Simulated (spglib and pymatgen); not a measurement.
Film: TbGa2Ni, Cmcm (No. 63), a = 4.0622 Å, b = 10.1966 Å, c = 6.6192 Å, α = β = γ = 90.00°.

Substrate: Al2O3, R-3c, hexagonal axes (No. 167), a = b = 4.8050 Å, c = 13.1162 Å, α = β = 90.00°, γ = 120.00°; face (110).

Problem. Find a small coincidence cell for low-index faces of TbGa2Ni on Al2O3 (110), and its misfit.

Solution. Several could match; the one computed here: lattice matching after Zur and McGill, cells up to 250 Å², about 3 % in length and 1 % in angle, strain as put on the film; geometry alone, chemistry at the interface ignored.

| film face | film meshes | substrate meshes | area (Å²) | side 1 (Å) | side 2 (Å) | angle (°) | strain 1 (%) | strain 2 (%) |
|---|---|---|---|---|---|---|---|---|
| (100) | none | – | – | – | – | – | – | – |
| (010) | 4 | 3 | 109.2 | 8.32 | 13.12 | 90.0 | +2.4 | -0.9 |
| (001) | none | – | – | – | – | – | – | – |
| (110) | 6 | 6 | 218.3 | 13.12 | 16.65 | 90.0 | -0.9 | +1.1 |

Al2O3: Structure: Materials Project mp-1143, relaxed with DFT.

The structure is the DFT-relaxed one (GGA, GGA+U or r2SCAN) of Materials Project entry mp-1079552. By spglib and pymatgen, symprec 0.01 Å.
